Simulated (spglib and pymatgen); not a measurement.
Space group P6₃/mmc (No. 194); a = b = 6.4066 Å, c = 5.2252 Å, α = β = 90.00°, γ = 120.00°

```tsv
atom	site	symmetry	x	y	z
Sc	6h	mm2	0.3384	0.1692	0.2500
In	2c	-6m2	0.3333	0.6667	0.2500
```

In the conventional cell, repeated periodically, the In atom at (0.3333, 0.6667, 0.2500) of the first cell is removed; no atom relaxes.

### Question
Which space group has the crystal after this change?

### Answer
Hexagonal, point group -6m2 (order 12, from 24), Pearson symbol hP7. Geometry alone; nothing is said of energy. Sites in one of the equivalent settings:

Space group P-6m2 (No. 187); a = b = 6.407 Å, c = 5.225 Å, α = β = 90.00°, γ = 120.00°

| atom | site | symmetry | x | y | z |
|---|---|---|---|---|---|
| Sc | 3j | mm2 | 0.3384 | 0.1692 | 0.0000 |
| Sc | 3k | mm2 | 0.1692 | 0.3384 | 0.5000 |
| In | 1f | -6m2 | 0.6667 | 0.3333 | 0.5000 |

Structure: Materials Project mp-19713, relaxed with DFT. By spglib and pymatgen, symprec 0.01 Å.
